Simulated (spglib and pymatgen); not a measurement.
Simulated powder pattern, Cu Kα1, λ = 1.54056 Å (kinematic, ideal powder, no thermal factors, no anomalous dispersion; the 14 strongest lines at most, above 1 %, up to 2θ = 90°):

```
2θ (°)  I/Imax (%)
------  ----------
22.50           98
22.58           98
22.95          100
23.01           99
25.89           38
26.10           55
27.03           37
36.53           28
37.64           41
37.77           27
37.78           27
37.83           45
38.01           48
41.69           26
```

Task: Which structure gives this pattern?
A) TiCl3, C2/m (No. 12), a = 5.9979 Å, b = 10.4683 Å, c = 6.1699 Å, α = γ = 90.00°, β = 90.17°
B) Yb6Cl13, P-1 (No. 2), a = 6.5928 Å, b = 6.8799 Å, c = 20.9147 Å, α = 82.18°, β = 81.19°, γ = 89.96°
C) Yb2Ni17, P6₃/mmc (No. 194), a = b = 8.2184 Å, c = 7.9649 Å, α = β = 90.00°, γ = 120.00°
D) Yb5Sn4, Pnma (No. 62), a = 7.9739 Å, b = 16.4275 Å, c = 8.4204 Å, α = β = γ = 90.00°

Result: B, Yb6Cl13, P-1 (No. 2), a = 6.5928 Å, b = 6.8799 Å, c = 20.9147 Å, α = 82.18°, β = 81.19°, γ = 89.96°

Other candidates: Yb2Ni17, DFT-relaxed, Materials Project mp-1199108; TiCl3, DFT-relaxed, Materials Project mp-2036706; Yb5Sn4, DFT-relaxed, Materials Project mp-1201196.

Structure: Materials Project mp-722729, relaxed with DFT. (spglib and pymatgen; tolerance 0.01 Å.)
